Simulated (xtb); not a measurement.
AlF, charge -1, doublet, from a rough starting geometry (GFN-xTB shapes and energies of metal compounds can be far from the true ones) (a state made from the parent by changing its charge; the spin is typed, not shown lowest); xtb with GFN2-xTB.

xtb was given this input:
```
$ xtb mol.xyz --gfn 2 --chrg -1 --uhf 1 --opt vtight --json

# file mol.xyz
2

Al    -0.45116883    -0.33023848    -0.53473293
F      0.45191924     0.33241322     0.61176420
```

The log (banner, timings and long lists left out):

```
   ID    Z sym.   atoms
    1   13 Al     1
    2    9 F      2

           -------------------------------------------------
          |                Calculation Setup                |
           -------------------------------------------------

           -------------------------------------------------
          |                 G F N 2 - x T B                 |
           -------------------------------------------------

          ...................................................
          :                      SETUP                      :
          :.................................................:
          :  # basis functions                  14          :
          :  # atomic orbitals                  13          :
          :  # shells                            5          :
          :  # electrons                        11          :
          :  max. iterations                   250          :
          :  Hamiltonian                  GFN2-xTB          :
          :  restarted?                      false          :
          :  GBSA solvation                  false          :
          :  PC potential                    false          :
          :  electronic temp.          300.0000000     K    :
          :  accuracy                    1.0000000          :
          :  -> integral cutoff          0.2500000E+02      :
          :  -> integral neglect         0.1000000E-07      :
          :  -> SCF convergence          0.1000000E-05 Eh   :
          :  -> wf. convergence          0.1000000E-03 e    :
          :  Broyden damping             0.4000000          :
          :  net charge                         -1          :
          :  unpaired electrons                  1          :
          ...................................................

 iter      E             dE          RMSdq      gap      omega  full diag
   1     -5.8233862 -0.582339E+01  0.153E+01    0.00       0.0  T
   2     -5.8859525 -0.625663E-01  0.730E+00    0.00       1.0  T
   3     -5.8904025 -0.444994E-02  0.774E+00    0.00       1.0  T
   4     -5.8894165  0.985976E-03  0.515E+00    0.00       1.0  T
   5     -5.8910231 -0.160658E-02  0.695E-01    0.00       1.0  T
   6     -5.8910843 -0.612542E-04  0.390E-02    0.00       1.8  T
   7     -5.8910848 -0.519677E-06  0.193E-02    0.00       3.7  T
   8     -5.8910850 -0.208033E-06  0.339E-03    0.00      20.9  T
   9     -5.8910850 -0.410633E-08  0.389E-04    0.00     181.7  T
  10     -5.8910850 -0.153833E-10  0.106E-05    0.00    6650.6  T

   *** convergence criteria satisfied after 10 iterations ***

         :::::::::::::::::::::::::::::::::::::::::::::::::::::
         ::                     SUMMARY                     ::
         :::::::::::::::::::::::::::::::::::::::::::::::::::::
         :: total energy              -5.871956024198 Eh    ::
         :: gradient norm              0.137886045026 Eh/a0 ::
         :: HOMO-LUMO gap              0.000000000007 eV    ::
         ::.................................................::
         :: SCC energy                -5.891085042651 Eh    ::
         :: -> isotropic ES            0.185876616062 Eh    ::
         :: -> anisotropic ES         -0.002454610429 Eh    ::
         :: -> anisotropic XC          0.002915351533 Eh    ::
         :: -> dispersion             -0.000475690264 Eh    ::
         :: repulsion energy           0.019129018453 Eh    ::
         :: add. restraining           0.000000000000 Eh    ::
         :: total charge              -1.000000000000 e     ::
         :::::::::::::::::::::::::::::::::::::::::::::::::::::

      -----------------------------------------------------------
     |                   =====================                   |
     |                        A N C O P T                        |
     |                   =====================                   |
     |               Approximate Normal Coordinate               |
     |                Rational Function Optimizer                |
      -----------------------------------------------------------
      -----------------------------------------------------------
     |                   =====================                   |
     |                        A N C O P T                        |
     |                   =====================                   |
     |               Approximate Normal Coordinate               |
     |                Rational Function Optimizer                |
      -----------------------------------------------------------

          ...................................................
          :                      SETUP                      :
          :.................................................:
          :   optimization level         verytight          :
          :   max. optcycles                   200          :
          :   ANC micro-cycles                  20          :
          :   degrees of freedom                 1          :
          :.................................................:
          :   RF solver                   davidson          :
          :   write xtbopt.log                true          :
          :   linear (good luck)              true          :
          :   energy convergence         0.1000000E-06 Eh   :
          :   grad. convergence          0.2000000E-03 Eh/α :
          :   maxmium RF displ.          1.0000000          :
          :   Hlow (freq-cutoff)         0.1000000E-01      :
          :   Hmax (freq-cutoff)         5.0000000          :
          :   S6 in model hess.         20.0000000          :
          ...................................................

generating ANC from exact Hessian ...
Using Lindh-Hessian (1995)
 Shifting diagonal of input Hessian by    0.0000000000000000
 Lowest  eigenvalues of input Hessian
    0.000000    0.000000    0.000000    0.000000    0.000000    1.560399
 Highest eigenvalues
    0.000000    0.000000    0.000000    0.000000    0.000000    1.560399

[...]
 * total energy  :    -5.8719560 Eh     change       -0.7105427E-14 Eh
 * total energy  :    -5.8815569 Eh     change       -0.9600924E-02 Eh
 * total energy  :    -5.8894574 Eh     change       -0.7900447E-02 Eh
 * total energy  :    -5.8918244 Eh     change       -0.2366994E-02 Eh
 * total energy  :    -5.8924801 Eh     change       -0.6556723E-03 Eh
 * total energy  :    -5.8925587 Eh     change       -0.7859487E-04 Eh
 * total energy  :    -5.8925612 Eh     change       -0.2517167E-05 Eh
 * total energy  :    -5.8925616 Eh     change       -0.4596717E-06 Eh
 * total energy  :    -5.8925616 Eh     change       -0.1085931E-09 Eh
   *** GEOMETRY OPTIMIZATION CONVERGED AFTER 9 ITERATIONS ***
[...]
           -------------------------------------------------

          ...................................................
          :                      SETUP                      :
          :.................................................:
          :  # basis functions                  14          :
          :  # atomic orbitals                  13          :
          :  # shells                            5          :
          :  # electrons                        11          :
          :  max. iterations                   250          :
          :  Hamiltonian                  GFN2-xTB          :
          :  restarted?                      false          :
          :  GBSA solvation                  false          :
          :  PC potential                    false          :
          :  electronic temp.          300.0000000     K    :
          :  accuracy                    1.0000000          :
          :  -> integral cutoff          0.2500000E+02      :
          :  -> integral neglect         0.1000000E-07      :
          :  -> SCF convergence          0.1000000E-05 Eh   :
          :  -> wf. convergence          0.1000000E-03 e    :
          :  Broyden damping             0.4000000          :
          :  net charge                         -1          :
          :  unpaired electrons                  1          :
          ...................................................

 iter      E             dE          RMSdq      gap      omega  full diag
   1     -5.8939743 -0.589397E+01  0.212E-04    0.00       0.0  T
   2     -5.8939743 -0.958345E-12  0.185E-04    0.00     381.4  T
   3     -5.8939743  0.650147E-12  0.954E-05    0.00     741.0  T

   *** convergence criteria satisfied after 3 iterations ***

         :::::::::::::::::::::::::::::::::::::::::::::::::::::
         ::                     SUMMARY                     ::
         :::::::::::::::::::::::::::::::::::::::::::::::::::::
         :: total energy              -5.892561633706 Eh    ::
         :: gradient norm              0.000000439216 Eh/a0 ::
         :: HOMO-LUMO gap              0.000000099873 eV    ::
         ::.................................................::
         :: SCC energy                -5.893974327461 Eh    ::
         :: -> isotropic ES            0.188799278968 Eh    ::
         :: -> anisotropic ES         -0.002175582007 Eh    ::
         :: -> anisotropic XC          0.000632399025 Eh    ::
         :: -> dispersion             -0.000497956407 Eh    ::
         :: repulsion energy           0.001412693755 Eh    ::
         :: add. restraining           0.000000000000 Eh    ::
         :: total charge              -1.000000000000 e     ::
         :::::::::::::::::::::::::::::::::::::::::::::::::::::

           -------------------------------------------------
          |                Property Printout                |
           -------------------------------------------------

    * Orbital Energies and Occupations

         #    Occupation            Energy/Eh            Energy/eV
      -------------------------------------------------------------
         1        2.0000           -0.4586182             -12.4796
         2        2.0000           -0.1757144              -4.7814
         3        2.0000           -0.1700112              -4.6262
         4        2.0000           -0.1700112              -4.6262
         5        2.0000           -0.0175670              -0.4780
         6        0.5000            0.0834943               2.2720 (HOMO)
         7        0.5000            0.0834943               2.2720 (LUMO)
         8                          0.1391237               3.7857
         9                          0.2013479               5.4790
        10                          0.2013479               5.4790
        11                          0.2568588               6.9895
        12                          0.2568588               6.9895
        13                          0.6999873              19.0476
      -------------------------------------------------------------
                  HL-Gap            0.0000000 Eh            0.0000 eV
             Fermi-level            0.0582290 Eh            1.5845 eV

     #   Z          covCN         q      C6AA      α(0)
     1  13 Al       0.656    -0.461   457.097    55.724
     2   9 F        0.656    -0.539    15.430     4.636

 Mol. C6AA /au·bohr⁶  :        599.830439
 Mol. C8AA /au·bohr⁸  :      49227.965002
 Mol. α(0) /au        :         60.360466

Wiberg/Mayer (AO) data.
largest (>0.10) Wiberg bond orders for each atom

 ---------------------------------------------------------------------------
     #   Z sym  total        # sym  WBO       # sym  WBO       # sym  WBO
 ---------------------------------------------------------------------------
     1  13 Al   0.836 --     2 F    0.836
     2   9 F    0.836 --     1 Al   0.836
 ---------------------------------------------------------------------------

Topologies differ in total number of bonds
Writing topology from bond orders to xtbtopo.mol

molecular dipole:
                 x           y           z       tot (Debye)
 q only:       -0.080      -0.060      -0.174
   full:        0.012       0.007      -0.057       0.149
molecular quadrupole (traceless):
                xx          xy          yy          xz          yz          zz
 q only:        0.089      -1.155       0.815      -2.007      -1.473      -0.904
  q+dip:        0.097      -1.406       0.982      -2.432      -1.785      -1.080
   full:        0.080      -1.149       0.803      -1.987      -1.458      -0.883

optimized geometry written to: xtbopt.xyz

           -------------------------------------------------
          | TOTAL ENERGY               -5.892561633706 Eh   |
          | GRADIENT NORM               0.000000439216 Eh/α |
          | HOMO-LUMO GAP               0.000000099873 eV   |
           -------------------------------------------------
```
